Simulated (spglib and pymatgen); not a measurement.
Ba₂ZnOsO₆ in Fm-3m

Space group Fm-3m (No. 225); a = b = c = 8.1258 Å, α = β = γ = 90.00°

```tsv
atom	site	symmetry	x	y	z
Ba	8c	-43m	0.2500	0.2500	0.2500
Zn	4b	m-3m	0.5000	0.5000	0.5000
Os	4a	m-3m	0.0000	0.0000	0.0000
O	24e	4m.m	0.0000	0.0000	0.2392
```

Question: List all atoms of the conventional cell.

Answer: 40 atoms, in fractional coordinates:

```csv
atom,x,y,z
Ba,0.2500,0.2500,0.2500
Ba,0.2500,0.2500,0.7500
Ba,0.2500,0.7500,0.2500
Ba,0.2500,0.7500,0.7500
Ba,0.7500,0.2500,0.2500
Ba,0.7500,0.2500,0.7500
Ba,0.7500,0.7500,0.2500
Ba,0.7500,0.7500,0.7500
Zn,0.0000,0.0000,0.5000
Zn,0.0000,0.5000,0.0000
Zn,0.5000,0.0000,0.0000
Zn,0.5000,0.5000,0.5000
Os,0.0000,0.0000,0.0000
Os,0.0000,0.5000,0.5000
Os,0.5000,0.0000,0.5000
Os,0.5000,0.5000,0.0000
O,0.0000,0.0000,0.2392
O,0.0000,0.0000,0.7608
O,0.0000,0.2392,0.0000
O,0.0000,0.2608,0.5000
O,0.0000,0.5000,0.2608
O,0.0000,0.5000,0.7392
O,0.0000,0.7392,0.5000
O,0.0000,0.7608,0.0000
O,0.2392,0.0000,0.0000
O,0.2392,0.5000,0.5000
O,0.2608,0.0000,0.5000
O,0.2608,0.5000,0.0000
O,0.5000,0.0000,0.2608
O,0.5000,0.0000,0.7392
O,0.5000,0.2392,0.5000
O,0.5000,0.2608,0.0000
O,0.5000,0.5000,0.2392
O,0.5000,0.5000,0.7608
O,0.5000,0.7392,0.0000
O,0.5000,0.7608,0.5000
O,0.7392,0.0000,0.5000
O,0.7392,0.5000,0.0000
O,0.7608,0.0000,0.0000
O,0.7608,0.5000,0.5000
```

Structure: Materials Project mp-1205691, relaxed with DFT. Analysis: spglib and pymatgen, 0.01 Å.
